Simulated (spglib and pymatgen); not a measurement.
Total pair distribution g(r) of the ideal crystal, all pairs weighted alike, broadened by a Gaussian of σ = 0.08 Å:

```
r (Å) | g(r)
      1.6 |  0.00
      1.7 |  0.01
      1.8 | ## 0.26
      1.9 | ###### 1.10
      2.0 | ######### 1.53
      2.1 | ############ 2.01
      2.2 | ####### 1.26
      2.3 | # 0.20
      2.4 |  0.01
      2.5 |  0.00
      2.6 |  0.02
      2.7 | ### 0.43
      2.8 | ############### 2.61
      2.9 | ############################## 5.09
      3.0 | #################### 3.38
      3.1 | ###### 1.01
      3.2 | # 0.14
      3.3 |  0.02
      3.4 | # 0.17
      3.5 | ##### 0.87
      3.6 | ####### 1.22
      3.7 | ### 0.48
      3.8 |  0.06
      3.9 |  0.08
      4.0 | #### 0.67
      4.1 | ######### 1.60
      4.2 | ####### 1.17
      4.3 | ## 0.36
      4.4 | # 0.13
      4.5 | ##### 0.81
      4.6 | ############## 2.39
      4.7 | ######### 1.57
      4.8 | ## 0.29
      4.9 | ##### 0.79
      5.0 | ################# 2.86
      5.1 | #################### 3.35
      5.2 | ####### 1.23
      5.3 | # 0.13
      5.4 |  0.00
      5.5 |  0.00
      5.6 |  0.08
      5.7 | ### 0.48
      5.8 | ######## 1.43
      5.9 | ######### 1.48
      6.0 | ### 0.58
```

Task: Pick the candidate that matches the pair distribution.
A. Ba2TaBiO6, R-3, hexagonal axes (No. 148), a = b = 6.1513 Å, c = 14.8687 Å, α = β = 90.00°, γ = 120.00°
B. Ba3MgTa2O9, P-3m1 (No. 164), a = b = 5.8434 Å, c = 7.1787 Å, α = β = 90.00°, γ = 120.00°
C. Ba2TaBiO6, C2/m (No. 12), a = 10.5738 Å, b = 6.1067 Å, c = 6.1669 Å, α = γ = 90.00°, β = 125.28°
D. Ba2TaTlO6, Fm-3m (No. 225), a = b = c = 8.5297 Å, α = β = γ = 90.00°

Result: B, Ba3MgTa2O9, P-3m1 (No. 164), a = b = 5.8434 Å, c = 7.1787 Å, α = β = 90.00°, γ = 120.00°

Other candidates: Ba2TaBiO6, DFT-relaxed, Materials Project mp-545544; Ba2TaBiO6, DFT-relaxed, Materials Project mp-23092; Ba2TaTlO6, DFT-relaxed, Materials Project mp-1205650.

Coordinates from mp-6325 of the Materials Project (computed, not measured). By spglib and pymatgen, symprec 0.01 Å.
